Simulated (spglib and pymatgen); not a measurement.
```cif
data_H8I8O4Sr4
_chemical_formula_sum 'Sr4 H8 I8 O4'
_space_group_name_H-M_alt 'Pnma'
_space_group_IT_number 62
_space_group_name_Hall '-P 2ac 2n'
_cell_length_a 12.68951
_cell_length_b 4.55613
_cell_length_c 9.81803
_cell_angle_alpha 90.000
_cell_angle_beta 90.000
_cell_angle_gamma 90.000
loop_
_atom_site_label
_atom_site_type_symbol
_atom_site_symmetry_multiplicity
_atom_site_Wyckoff_symbol
_atom_site_fract_x
_atom_site_fract_y
_atom_site_fract_z
_atom_site_occupancy
Sr1 Sr 4 c 0.19806 0.25000 0.12217 1
H1 H 4 c 0.12464 0.25000 0.68456 1
H2 H 4 c 0.15061 0.25000 0.52963 1
I1 I 4 c 0.39697 0.25000 0.38966 1
I2 I 4 c 0.10812 0.75000 0.35657 1
O1 O 4 c 0.18425 0.25000 0.61995 1
```

### Question
List the strongest reflections for neutron radiation (λ = 1.5401 Å).

### Answer
Simulated powder pattern, neutron, λ = 1.5401 Å (kinematic, ideal powder, no thermal factors, coherent scattering alone; the 30 strongest lines at most, above 1 %, up to 2θ = 90°):

```tsv
2θ (°)	d (Å)	I/Imax (%)	hkl
11.38	7.765	27	(101)
13.94	6.345	21	(200)
16.62	5.329	21	(201)
22.60	3.930	20	(111)
24.02	3.701	35	(210)
27.59	3.230	65	(112)
27.81	3.204	100	(302)
34.17	2.621	66	(312)
34.41	2.603	51	(410)
36.57	2.455	60	(004)
39.51	2.278	23	(020)+(403)
47.33	1.918	69	(610)
49.01	1.857	72	(322)
51.08	1.786	75	(414)
53.85	1.701	48	(702)
54.93	1.670	60	(024)+(405)
57.81	1.593	20	(712)
60.49	1.529	37	(116)
61.26	1.511	41	(614)
64.30	1.447	57	(316)
68.26	1.372	21	(332)
68.82	1.363	66	(722)
77.25	1.234	34	(630)
78.69	1.215	19	(706)
80.15	1.196	40	(434)
87.84	1.110	25	(418)
87.96	1.109	23	(136)
88.00	1.109	29	(10 2 0)
88.63	1.102	26	(634)
89.86	1.090	29	(11 1 2)
```

The structure is the DFT-relaxed one (GGA, GGA+U or r2SCAN) of Materials Project entry mp-703295. (spglib and pymatgen; tolerance 0.01 Å.)
